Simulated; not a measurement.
Species: C$_{2}$H$_{2}$ClF$_{3}$, charge 0, multiplicity 1. SMILES: FC(F)(F)CCl
Geometry from a B3LYP-D3(BJ)/def2-TZVP optimisation:
```xyz
8

C     -0.7468    -0.5363    -0.3693
C      0.7252    -0.2391    -0.1612
F      1.0808     0.9542    -0.6575
F      1.4501    -1.1814    -0.8035
F      1.0751    -0.2701     1.1323
Cl    -1.7884     0.6567     0.4435
H     -0.9630    -1.5209     0.0362
H     -0.9583    -0.5146    -1.4348
```
Charge 0, spin multiplicity 1.

Property: vertical triplet-singlet gap (E(triplet) - E(singlet); each state is the SCF solution reached for its spin), in eV. Valence correlation only, unless marked. Open shells are spin-unrestricted. Spin-orbit coupling is left out. Non-relativistic. 

```tsv
level	program	vertical triplet-singlet gap (eV)
HF/aug-cc-pV(D+d)Z	unnamed code	6.48
HF/aug-cc-pV(T+d)Z	unnamed code	6.40
SVWN5/def2-TZVPD	unnamed code	6.39
BHLYP/def2-TZVPD	unnamed code	6.59
CAM-B3LYP/def2-TZVPD	unnamed code	6.57
wB97M-V/def2-TZVPD	unnamed code	6.76
RI-MP2/aug-cc-pV(T+d)Z	unnamed code	6.90
SCS-MP2/aug-cc-pV(D+d)Z	unnamed code	7.02
CCSD(T)/aug-cc-pV(D+d)Z	unnamed code	6.80
```
